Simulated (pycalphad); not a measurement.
An equivalent pycalphad script:

```python
from pycalphad import Database, equilibrium, calculate, variables as v
import numpy as np
db = Database('COST507.tdb')
comps = ['TA', 'TI', 'VA']
phases = ['BCC_A2', 'HCP_A3', 'LIQUID']
eq = equilibrium(db, comps, phases, {v.X('TI'): 0.0037, v.T: np.arange(3500, 499, -50), v.P: 101325, v.N: 1}, output=['HM', 'SM'])
```

Computed with pycalphad from the COST 507 light-alloy database (1999), at 1 atm. These are 1990s assessments: newer ones move some temperatures and phases. Amounts are mole fractions of atoms. Diffusion is slow at the low end, where real alloys seldom reach equilibrium.

Results at three of the temperatures:

```
T = 3100.00 K, P = 101325 Pa, N = 1 mol of atoms
G = -251547 J/mol, H = 86740 J/mol, S = 109.12 J/(mol K)  (SER reference)
chemical potentials (J/mol): Ta -251098, Ti -372585
phase             fraction      x(Ta)      x(Ti)
BCC_A2              1.0000     0.9963     0.0037
```

```
T = 2950.00 K, P = 101325 Pa, N = 1 mol of atoms
G = -235328 J/mol, H = 80725 J/mol, S = 107.14 J/(mol K)  (SER reference)
chemical potentials (J/mol): Ta -234905, Ti -349116
phase             fraction      x(Ta)      x(Ti)
BCC_A2              1.0000     0.9963     0.0037
```

```
T = 800.00 K, P = 101325 Pa, N = 1 mol of atoms
G = -40718 J/mol, H = 13278 J/mol, S = 67.49 J/(mol K)  (SER reference)
chemical potentials (J/mol): Ta -40652, Ti -58615
phase             fraction      x(Ta)      x(Ti)
BCC_A2              1.0000     0.9963     0.0037
```

Changes of the phase set, refined by bisection:

| T (K) | phases above | phases below |
|---|---|---|
| 3284.2 | liquid | bcc + liquid |
| 3275.0 | bcc + liquid | bcc |

BCC_A2 is bcc.
